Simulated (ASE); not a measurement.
AlN (zinc blende; a metastable form), cell Al32N32, started from the crystal [in the run: it stayed crystalline; mean temperature 309 K (target 300 K)]; MD at a mean temperature of 309 K and a mean pressure of 0.1 GPa, 1.5 ps sampled (in preparation the cell's shape was held).

Nuclei are classical, so zero-point motion is missing.

Task: What N-Al-N angle; first peak of g(Al-N); first peak of g(N-N); coordination of Al (bonds up to Al-N 2.66 Å); volume per atom does the machine-learned potential CHGNet 0.3.0 (ASE) give?

Result: 
- N-Al-N angle = mean 109°, spread 3°, most frequent near 110°
- first peak of g(Al-N) = 1.90 Å, height 13.6
- first peak of g(N-N) = 3.11 Å, height 11.6
- coordination of Al (bonds up to Al-N 2.66 Å) = 4.00 (4-fold 100 %)
- volume per atom = 10.7 Å³
